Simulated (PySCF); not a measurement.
Al4Li, SMILES [Al]12[Al]3[Li-]14[Al]3[Al]24 (connectivity only; charge and spin as stated), charge -1, multiplicity 1.

Geometry optimised at ωB97X-D3(BJ)/def2-SVPD. The geometry has at least one imaginary mode, so it is a saddle point at that level.

Calculation: IEF-PCM-M06-2X/def2-SVPD (PySCF).

The values are the electrostatic part of the solvation free energy, E(continuum) − E(gas) at the gas-phase geometry, in a cavity of scaled van der Waals radii (PySCF's table); cavitation and dispersion terms are not included. A continuum can't describe solvent molecules that bind to the metal. In vacuum the orbital gap is 3.31 eV.

```tsv
solvent	ε	ΔG(elec) (kcal/mol)	gap (eV)
water	78.36	-46.7	3.64
acetonitrile	35.69	-45.8	3.63
chlorobenzene	5.70	-37.2	3.57
```
